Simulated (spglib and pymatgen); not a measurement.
# Ho(SiRu)2 in I4/mmm

Space group I4/mmm (No. 139); a = b = 4.1580 Å, c = 9.4925 Å, α = β = γ = 90.00°

```
atom  site  symmetry       x       y       z
----  ----  --------  ------  ------  ------
Ho      2a     4/mmm  0.0000  0.0000  0.0000
Si      4e       4mm  0.0000  0.0000  0.3681
Ru      4d      -4m2  0.0000  0.5000  0.2500
```

Problem. Decompose the zone-centre vibrations into irreducible representations and say which are IR or Raman active.

Solution. Point group 4/mmm, 5 atoms in the primitive cell, 15 modes. Γ = A1g + B1g + 2Eg + 3A2u + 3Eu. Acoustic: A2u + Eu. IR active: 2A2u + 2Eu. Raman active: A1g + B1g + 2Eg. Silent: none. (Labels as in phonopy's character tables, standard setting.)

Problem. State what symmetry allows for the dielectric, piezoelectric and elastic tensors.

Solution. 
- Point group = 4/mmm
- Centre of inversion = yes
- Chiral (Sohncke) group = no
- Spontaneous polarisation = forbidden
- Dielectric tensor = 2 independent; non-zero ε11, ε22, ε33
- Piezoelectric tensor = all zero
- Elastic tensor = 6 independent; non-zero C11, C12, C13, C22, C23, C33, C44, C55, C66

(Cartesian frame: a along x, b in the xy plane; Voigt indices.)

Coordinates from mp-5720 of the Materials Project (computed, not measured). (spglib and pymatgen; tolerance 0.01 Å.)
